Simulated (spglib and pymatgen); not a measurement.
**KAs$_{2}$F$_{7}$: one structure**

```cif
data_As8F28K4
_chemical_formula_sum 'K4 As8 F28'
_space_group_name_H-M_alt 'P21/c'
_space_group_IT_number 14
_space_group_name_Hall '-P 2ybc'
_cell_length_a 10.71303
_cell_length_b 7.26755
_cell_length_c 8.61391
_cell_angle_alpha 90.000
_cell_angle_beta 110.592
_cell_angle_gamma 90.000
loop_
_atom_site_label
_atom_site_type_symbol
_atom_site_symmetry_multiplicity
_atom_site_Wyckoff_symbol
_atom_site_fract_x
_atom_site_fract_y
_atom_site_fract_z
_atom_site_occupancy
K1 K 4 e 0.07880 0.84510 0.22430 1
As1 As 4 e 0.23020 0.31540 0.16650 1
As2 As 4 e 0.59450 0.32750 0.37550 1
F1 F 4 e 0.37100 0.49920 0.19940 1
F2 F 4 e 0.18120 0.12970 0.45300 1
F3 F 4 e 0.13590 0.49480 0.21110 1
F4 F 4 e 0.38500 0.06030 0.05620 1
F5 F 4 e 0.62680 0.37920 0.19390 1
F6 F 4 e 0.23330 0.79150 0.01750 1
F7 F 4 e 0.06530 0.18040 0.10080 1
```

### Question
Treat the ions as point charges K +1, As +3, F -1: what are the Madelung potentials and the lattice sum per formula unit?

### Answer
Ewald energy -131.41 eV per KAs2F7 (-12679 kJ/mol). Potentials: K (4e) -14.68 V, As (4e at 0.230, 0.315, 0.166) -28.90 V, As (4e at 0.595, 0.328, 0.376) -25.68 V, F (4e at 0.371, 0.499, 0.199) 15.25 V, F (4e at 0.181, 0.130, 0.453) 10.67 V, F (4e at 0.136, 0.495, 0.211) 8.95 V, F (4e at 0.385, 0.060, 0.056) 16.51 V, F (4e at 0.627, 0.379, 0.194) 14.95 V, F (4e at 0.233, 0.791, 0.017) 10.46 V, F (4e at 0.065, 0.180, 0.101) 7.60 V (zero of potential: the cell average). This is the point-charge term alone, without repulsion, polarisation or covalency.

The structure is the DFT-relaxed one (GGA, GGA+U or r2SCAN) of Materials Project entry mp-28085. Analysis: spglib and pymatgen, 0.01 Å.
